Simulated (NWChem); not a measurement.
C$_{2}$H$_{6}$HfS; SMILES [CH3][Hf]([CH3])=[S]

All runs: NWChem. Medium grid unless said otherwise, to which SCAN and Minnesota functionals are sensitive. All runs use the structure optimised with PBE0/def2-SVP. No frequency run checked for a minimum. def2 effective core potentials on Hf; no spin-orbit coupling. Hybrids' shares of exact exchange are those that their runs print; pure functionals count as 0. The functionals differ in more than this share.

```csv
row,share of exact exchange,highest occupied level (eV)
PBE/def2-SVP,0.00,-5.49
revPBE/def2-SVP,0.00,-5.45
B3LYP/def2-SVP,0.20,-6.30
r2SCAN0/def2-SVP,0.25,-6.71
M06-2X/def2-SVP,0.54,withheld
```

### Question
Fit a straight line of the last column on the one before it, predict the withheld value, and compare with the run.

### Answer

1. Means of the 4 shown rows: x = 0.113, y = -5.988. Slope Σ(x − x̄)(y − ȳ)/Σ(x − x̄)² = -0.2431/0.05188 = -4.687; intercept -5.460.
2. The shown rows scatter about the line by 0.064 (root mean square); the largest residual is +0.10, at B3LYP/def2-SVP.
3. At x = 0.54 (M06-2X/def2-SVP; beyond the shown range) the line gives -7.99.
4. The run gives -7.61, +0.38 from the line, 5.9 times the scatter.
